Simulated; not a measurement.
## A series of runs on a (101) slab of WC (cut from a parent of space group no. 187; 8 atoms in the cell)

```xyz
8
Lattice="2.9166 0.0000 0.0000 -1.4583 3.8003 0.0000 0.0000 0.0000 15.9761" Properties=species:S:1:pos:R:3 pbc="T T T"
W      0.4874     0.4888     5.0059
W      0.4876     2.6353     6.8853
W      1.9399     0.9414     8.8018
W     -0.9181     3.0373    10.6568
C      1.9275     2.0991     5.3356
C      0.4811     0.4417     7.1858
C      0.4907     2.5661     9.0444
C      1.9804     0.8938    10.9887
```

Base run A: PBE, PAW files run with an electronic-structure code, self-consistent single point.

Its settings: basis.ecutwfc = 420 eV; kpoints.mp_grid.grid = 10 7 1; hamiltonian.xc = pbe; hamiltonian.pseudopotentials = {kind: paw} (the program's default PAW files); scf.occupations.method = fermi_dirac; scf.occupations.width = 0.136 eV.

The starting cell comes from a database of computed structures (which also holds hypothetical and non-ambient phases and stackings), without a prior relaxation at this level. The slab is cut from that crystal, and its faces are unrelaxed. Its atoms were displaced at random. Spin polarisation is off. In the base run, forces exceed 1 eV/Å.

ΔF is the free energy per atom less that of run A. 

Run A gave: largest force (eV/Å) 1.602; TS (meV/atom) 26.2.

Runs:
- B: scf.occupations.width = 0.002 eV
- C: scf.occupations.width = 0.01 eV
- D: scf.occupations.width = 0.025 eV
- E: scf.occupations.width = 0.05 eV
- F: scf.occupations.width = 0.1 eV
- G: scf.occupations.width = 0.15 eV
- H: scf.occupations.width = 0.2 eV
- I: scf.occupations.width = 0.3 eV
- J: scf.occupations.width = 0.5 eV
- K: scf.occupations.width = 0.8 eV

Question: What does run B change against A?

Answer: The free energy rises by 13.1 meV/atom and the largest force goes from 1.602 to 1.589 eV/Å.

Question: What does run I change against A?

Answer: The free energy falls by 53.1 meV/atom and the largest force goes from 1.602 to 1.526 eV/Å.

| run | ΔF (meV/atom) | largest force (eV/Å) | TS (meV/atom) |
|---|---|---|---|
| A | 0.00 | 1.602 | 26.2 |
| B | 13.1 | 1.589 | 0.0 |
| C | 13.0 | 1.593 | 0.1 |
| D | 12.7 | 1.591 | 0.9 |
| E | 11.3 | 1.590 | 3.6 |
| F | 6.0 | 1.602 | 14.0 |
| G | -2.9 | 1.600 | 32.1 |
| H | -15.5 | 1.585 | 58.6 |
| I | -53.1 | 1.526 | 138.2 |
| J | -179.7 | 1.326 | 403.2 |
| K | -501.0 | 1.084 | 1071.4 |

Keys are those of the program.
